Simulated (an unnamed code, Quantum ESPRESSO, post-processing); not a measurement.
# Screening and band shifts of 1T-CaClI, 2 layers, AB stacking, part 6 of 7

How does 1T-CaClI, 2 layers, AB stacking respond to a gate-like field without added charge?

Quantum ESPRESSO 7.5; plane-wave DFT, PBE, GBRV ultrasoft pseudopotentials; geometry and cross-check by the unnamed code with PAW datasets.

So far. Step 14 (Density by pp.x): The density integrates to 48.000 electrons, as the 48 of the input ask. Step 19 (Cross-check with the unnamed code: field 0.1 V/Å): At 0.1 V/Å the unnamed code's dipole is 0.1629 e Å against 0.1638 from pw.x.

### Step 20. Cross-check with the unnamed code: field -0.1 V/Å

Level of this step: plane-wave DFT, PBE, unnamed-code PAW (unnamed code).

Input file input.yaml:

```yaml
crystal:
  lattice:
    - [4.2592409896, 0.0, 0.0]
    - [-2.1296204948, 3.6886108978, 0.0]
    - [0.0, 0.0, 26.6955016915]
  atoms:
    - { symbol: I, position: [0.6666666667, 0.3333333333, 0.3223066988] }
    - { symbol: Ca, position: [0.0, 0.0, 0.3930781574] }
    - { symbol: Cl, position: [0.3333333333, 0.6666666667, 0.4411662588] }
    - { symbol: I, position: [0.0, 0.0, 0.5595861189] }
    - { symbol: Ca, position: [0.3333333333, 0.6666666667, 0.630134657] }
    - { symbol: Cl, position: [0.6666666667, 0.3333333333, 0.678841046] }
kpoints:
  mp_grid: { grid: [6, 6, 1] }
hamiltonian:
  xc: pbe
scf:
  occupations: { method: fermi_dirac, width: 0.054 }
  convergence: { dr2_threshold: 1.0e-09 }
efield:
  axis: 3
  dipole_correction: true
  ramp_position: 0.97
  ramp_width: 0.04
  amplitude: -0.1
output:
  write_potential: true
  write_density: true
  volumetric_format: npy
```

Started as:

```
> dft run input.yaml --threads 4 --pin off --max-ram 8192MiB --backend cpu --events-out ev --progress --plain --runs-dir out
```

Numbers of over 12 decimals in the logs are rounded to 6 here.

Output:

```text
[...]
Crystal: 6 atoms, lattice volume = 419.405 Å³
Basis set: ecut = 420 eV, 8171 PW (Γ)
Bands: 41, of which v1, the nominal top of the filled ones, is band 34 counted from 1 (33 counted from 0)
Symmetry: 6 space group operations
[...]
k-points: 7 of 36 (time reversal used)
[...]
k-point 0: bands = [... 30 lower, -1.8550, -1.8550, -1.0596, -1.0596, 2.4798, 2.7833, 2.7833, 2.8766, ... 3 higher]
  k-point 1: bands = [... 30 lower, -2.0423, -2.0090, -1.6596, -1.2162, 2.4908, 2.9203, 3.0542, 3.1313, ... 3 higher]
  k-point 2: bands = [... 30 lower, -2.5519, -2.2722, -1.9728, -1.4854, 2.1665, 2.9270, 3.3373, 3.5575, ... 3 higher]
  k-point 6: bands = [... 30 lower, -2.7974, -2.4995, -2.4957, -2.0126, 2.9000, 3.0848, 3.3897, 3.6710, ... 3 higher]
[key lines of the parts left out:]
SCF converged after 11 iterations
Free energy (F): -20830.512672 eV
Fermi energy:    0.469174 eV
Dipole field:    D = 0.004765 V/Å  (p = 0.011044 e·Å, saw-weighted, corrected)
```

Elapsed: 5.4 s, on 4 threads of Arm Neoverse V1, shared host; peak memory 0.78 GiB.

Numbers from this step:

| Property | Result |
| --- | --- |
| free energy | -20830.5127 eV |
| Fermi energy | 0.4692 eV |
| gap by band count | 3.078 eV |
| dipole along the normal | 0.01104 e·Å |

### Step 21. Dipole against field, the unnamed code

The dipole along the normal, dipole moment by applied field:

```
applied field (V/Å)  dipole along the normal, dipole moment (e·Å)
            -0.1000                                        0.0110
             0.0000                                        0.0869
             0.1000                                         0.163
```

### Step 22. Ground state, with eopreg = 0.06

A sensitivity test on the input.

Level of this step: plane-wave DFT, PBE, GBRV ultrasoft pseudopotentials (Quantum ESPRESSO 7.5).

Input file f1.w0.in:

```
&control
  prefix = 'f1.w0'
  outdir = './out'
  pseudo_dir = './pseudo'
  calculation = 'scf'
  tprnfor = .true.
  tefield = .true.
  dipfield = .true.
/
&system
  ibrav = 0
  nat = 6
  ntyp = 3
  ecutwfc = 40
  ecutrho = 200
  occupations = 'smearing'
  smearing = 'fd'
  degauss = 0.004
  edir = 3
  emaxpos = 0.97
  eopreg = 0.06
  eamp = 0.00194469
/
&electrons
  conv_thr = 1e-09
  mixing_beta = 0.4
  electron_maxstep = 120
  mixing_mode = 'plain'
/
ATOMIC_SPECIES
  I   126.9045  i_pbe_v1.uspp.F.UPF
  Ca  40.0780  ca_pbe_v1.uspp.F.UPF
  Cl  35.4500  cl_pbe_v1.4.uspp.F.UPF
CELL_PARAMETERS angstrom
  4.25924098959971 0.00000000000000 0.00000000000000
  -2.12962049479986 3.68861089783332 -0.00000000000000
  0.00000000000000 -0.00000000000000 26.69550169150000
ATOMIC_POSITIONS crystal
  I   0.666666666667 0.333333333333 0.322306698796
  Ca  -0.000000000000 -0.000000000000 0.393078157437
  Cl  0.333333333333 0.666666666667 0.441166258841
  I   0.000000000000 -0.000000000000 0.559586118880
  Ca  0.333333333333 0.666666666667 0.630134656969
  Cl  0.666666666667 0.333333333333 0.678841045977
K_POINTS automatic
  6 6 1 0 0 0
```

Started as:

```
> OMP_NUM_THREADS=1 mpirun -n 4 pw.x -nk 2 -in f1.w0.in > f1.w0.out
```

Output:

```text
[banner, memory and clock lines left out]
Program PWSCF v.7.5 starts
[citation notice left out]

[...]
bravais-lattice index     =            0
     lattice parameter (alat)  =       8.0488  a.u.
     unit-cell volume          =    2830.2822 (a.u.)^3
     number of atoms/cell      =            6
     number of atomic types    =            3
     number of electrons       =        48.00
     number of Kohn-Sham states=           29
     kinetic-energy cutoff     =      40.0000  Ry
     charge density cutoff     =     200.0000  Ry
     scf convergence threshold =      1.0E-09
     mixing beta               =       0.4000
     number of iterations used =            8  plain     mixing
     Exchange-correlation=  SLA  PW   PBX  PBC
                           (   1   4   3   4   0   0   0)

[...]
PseudoPot. # 1 for I  read from file:
     ./pseudo/i_pbe_v1.uspp.F.UPF
     Pseudo is Ultrasoft + core correction, Zval =  7.0
     Generated by new atomic code, or converted to UPF format
     Using radial grid of  893 points,  6 beta functions with:
                l(1) =   0
                l(2) =   0
                l(3) =   1
                l(4) =   1
                l(5) =   2
                l(6) =   2
     Q(r) pseudized with  8 coefficients,  rinner =    1.500   1.500   1.500
                                                       1.500   1.500

     PseudoPot. # 2 for Ca read from file:
     ./pseudo/ca_pbe_v1.uspp.F.UPF
     Pseudo is Ultrasoft + core correction, Zval = 10.0
     Generated by new atomic code, or converted to UPF format
     Using radial grid of  845 points,  6 beta functions with:
                l(1) =   0
                l(2) =   0
                l(3) =   1
                l(4) =   1
                l(5) =   2
                l(6) =   2
     Q(r) pseudized with  8 coefficients,  rinner =    1.500   1.500   1.500
                                                       1.500   1.500

     PseudoPot. # 3 for Cl read from file:
     ./pseudo/cl_pbe_v1.4.uspp.F.UPF
     Pseudo is Ultrasoft + core correction, Zval =  7.0
     Generated by new atomic code, or converted to UPF format
     Using radial grid of  909 points,  6 beta functions with:
                l(1) =   0
                l(2) =   0
                l(3) =   1
                l(4) =   1
                l(5) =   2
                l(6) =   2
     Q(r) pseudized with  8 coefficients,  rinner =    1.300   1.300   1.300
                                                       1.300   1.300

     atomic species   valence    mass     pseudopotential
     I                 7.00   126.90450     I ( 1.00)
     Ca               10.00    40.07800     Ca( 1.00)
     Cl                7.00    35.45000     Cl( 1.00)

     No symmetry found

[...]
number of k points=    20  Fermi-Dirac smearing, width (Ry)=  0.0040
[...]
Dense  grid:   134915 G-vectors     FFT dimensions: (  40,  40, 240)

     Smooth grid:    96683 G-vectors     FFT dimensions: (  36,  36, 216)

     Check: negative core charge=   -0.000002

     Initial potential from superposition of free atoms

     starting charge      47.9889, renormalised to      48.0000

     negative rho (up, down):  3.021E-02 0.000E+00

     Adding external electric field

     Computed dipole along edir(3) :
        Dipole                0.0029 Ry au,          0.0074 Debye
        Dipole field          0.0000 Ry au,

        E field amplitude [Ha a.u.]:  1.9447E-03
        Potential amp.        0.1832 Ry
        Total length         47.4204 bohr

     Starting wfcs are   36 randomized atomic wfcs

     Self-consistent Calculation

     iteration #  1     ecut=    40.00 Ry     beta= 0.40
     Davidson diagonalization with overlap
     ethr =  1.00E-02,  avg # of iterations =  2.0

     Threshold (ethr) on eigenvalues was too large:
     Diagonalizing with lowered threshold

     Davidson diagonalization with overlap
     ethr =  2.32E-04,  avg # of iterations =  3.7

     negative rho (up, down):  3.063E-02 0.000E+00

     Adding external electric field

     Computed dipole along edir(3) :
        Dipole                0.2357 Ry au,          0.5991 Debye
        Dipole field          0.0010 Ry au,

        E field amplitude [Ha a.u.]:  1.9447E-03
        Potential amp.        0.0852 Ry
        Total length         47.4204 bohr

     total energy              =    -348.60045671 Ry
     estimated scf accuracy    <       0.11233647 Ry

     iteration #  2     ecut=    40.00 Ry     beta= 0.40
[...]
negative rho (up, down):  3.029E-02 0.000E+00

[...]
Dipole                0.3012 Ry au,          0.7656 Debye
[...]
E field amplitude [Ha a.u.]:  1.9447E-03
[...]
total energy              =    -348.61282275 Ry
     estimated scf accuracy    <       0.01471270 Ry

     iteration #  3     ecut=    40.00 Ry     beta= 0.40
[...]
c_bands:  1 eigenvalues not converged
     c_bands:  1 eigenvalues not converged
     c_bands:  1 eigenvalues not converged
     c_bands:  1 eigenvalues not converged
[...]
negative rho (up, down):  2.984E-02 0.000E+00

[...]
Dipole                0.3122 Ry au,          0.7935 Debye
[...]
E field amplitude [Ha a.u.]:  1.9447E-03
[...]
total energy              =    -348.61578868 Ry
     estimated scf accuracy    <       0.00245440 Ry

     iteration #  4     ecut=    40.00 Ry     beta= 0.40
[...]
c_bands:  1 eigenvalues not converged
     c_bands:  1 eigenvalues not converged
[...]
negative rho (up, down):  2.966E-02 0.000E+00

[...]
Dipole                0.3012 Ry au,          0.7655 Debye
[...]
E field amplitude [Ha a.u.]:  1.9447E-03
[...]
total energy              =    -348.61619955 Ry
     estimated scf accuracy    <       0.00033577 Ry

     iteration #  5     ecut=    40.00 Ry     beta= 0.40
[...]
negative rho (up, down):  2.964E-02 0.000E+00

[...]
Dipole                0.3106 Ry au,          0.7894 Debye
[...]
E field amplitude [Ha a.u.]:  1.9447E-03
[...]
total energy              =    -348.61625851 Ry
     estimated scf accuracy    <       0.00004693 Ry

     iteration #  6     ecut=    40.00 Ry     beta= 0.40
[...]
negative rho (up, down):  2.959E-02 0.000E+00

[...]
Dipole                0.3116 Ry au,          0.7921 Debye
[...]
E field amplitude [Ha a.u.]:  1.9447E-03
[...]
total energy              =    -348.61627349 Ry
     estimated scf accuracy    <       0.00000693 Ry

     iteration #  7     ecut=    40.00 Ry     beta= 0.40
[...]
negative rho (up, down):  2.957E-02 0.000E+00

[...]
Dipole                0.3092 Ry au,          0.7859 Debye
[...]
E field amplitude [Ha a.u.]:  1.9447E-03
[...]
total energy              =    -348.61627691 Ry
     estimated scf accuracy    <       0.00000150 Ry

     iteration #  8     ecut=    40.00 Ry     beta= 0.40
[...]
negative rho (up, down):  2.956E-02 0.000E+00

[...]
Dipole                0.3094 Ry au,          0.7865 Debye
[...]
E field amplitude [Ha a.u.]:  1.9447E-03
[...]
total energy              =    -348.61627741 Ry
     estimated scf accuracy    <       0.00000011 Ry

     iteration #  9     ecut=    40.00 Ry     beta= 0.40
[...]
negative rho (up, down):  2.956E-02 0.000E+00

[...]
Dipole                0.3095 Ry au,          0.7866 Debye
[...]
E field amplitude [Ha a.u.]:  1.9447E-03
[...]
total energy              =    -348.61627747 Ry
     estimated scf accuracy    <       0.00000003 Ry

     iteration # 10     ecut=    40.00 Ry     beta= 0.40
[...]
negative rho (up, down):  2.956E-02 0.000E+00

[...]
Dipole                0.3095 Ry au,          0.7866 Debye
[...]
E field amplitude [Ha a.u.]:  1.9447E-03
[...]
total energy              =    -348.61627747 Ry
     estimated scf accuracy    <          2.6E-09 Ry

     iteration # 11     ecut=    40.00 Ry     beta= 0.40
[...]
negative rho (up, down):  2.956E-02 0.000E+00

[...]
Dipole                0.3095 Ry au,          0.7866 Debye
[...]
E field amplitude [Ha a.u.]:  1.9447E-03
[...]
End of self-consistent calculation

          k = 0.0000 0.0000 0.0000 ( 12059 PWs)   bands (ev):

   -41.8043 -41.4376 -22.8474 -22.7899 -22.7899 -22.4822 -22.4242 -22.4242
   -16.2617 -15.9618 -13.2002 -12.7994  -5.0080  -4.5946  -4.5074  -4.5074
    -4.2151  -4.2151  -3.1700  -2.5831  -2.0926  -2.0926  -1.6921  -1.6921
     2.3663   2.6085   2.6085   2.6281   2.9624

          k = 0.0000 0.1925 0.0000 ( 12038 PWs)   bands (ev):

   -41.8034 -41.4367 -22.8422 -22.8104 -22.7936 -22.4772 -22.4449 -22.4279
   -16.2301 -15.9291 -13.1303 -12.7289  -4.9266  -4.6865  -4.5591  -4.5157
    -4.4180  -4.2248  -3.0339  -2.7306  -2.6216  -2.2737  -2.2481  -1.8496
     2.3167   2.6587   2.8159   2.8789   3.0185

[...]
the Fermi energy is    -0.1204 ev

!    total energy              =    -348.61627748 Ry
     estimated scf accuracy    <          7.1E-10 Ry
     smearing contrib. (-TS)   =      -0.00000000 Ry
     internal energy E=F+TS    =    -348.61627748 Ry

     The total energy is F=E-TS. E is the sum of the following terms:
     one-electron contribution =   -1437.57687919 Ry
     hartree contribution      =     723.94333073 Ry
     xc contribution           =    -139.71452137 Ry
     ewald contribution        =     504.73257076 Ry
     electric field correction =      -0.00077841 Ry

     convergence has been achieved in  11 iterations

     negative rho (up, down):  2.956E-02 0.000E+00

     Forces acting on atoms (cartesian axes, Ry/au):

     atom    1 type  1   force =     0.00000003   -0.00000004   -0.00412629
     atom    2 type  2   force =    -0.00000032    0.00000013    0.00073367
     atom    3 type  3   force =     0.00000004    0.00000013   -0.00157212
     atom    4 type  1   force =     0.00000001   -0.00000004    0.00006174
     atom    5 type  2   force =     0.00000020   -0.00000015    0.00376894
     atom    6 type  3   force =     0.00000003   -0.00000003    0.00113405

     Total force =     0.005961     Total SCF correction =     0.000071

[...]
```

Beside the run it was changed from:

```
                     quantity   this run  unchanged run  difference
dipole along the normal (e·Å)     0.1638         0.1638     -8.3e-5
             free energy (eV)  -4743.166      -4743.166           0
               SCF iterations         11             10
```

The free energy moves by +0 meV an atom.

This run starts from superposed atoms, the unchanged one from a saved density, so their iteration counts don't compare.

The physical values in this table move by up to 0.051 %.

[end of part 6 of 7]

[Logs are printed without paths, hosts, clocks, repeated set-up lines and the standing remarks that a program may print on its own settings, such as how far it seeks lower states.]

[Hosts, paths, dates, database ids (printed as entryN), source tags and the programs' standing remarks are cut or masked in the printed files.]

[Maps of the electrostatic potential energy from the unnamed code leave out the sawtooth potential of an applied field or a dipole correction, so their vacuum need not be flat; planar profiles and work functions include it.]
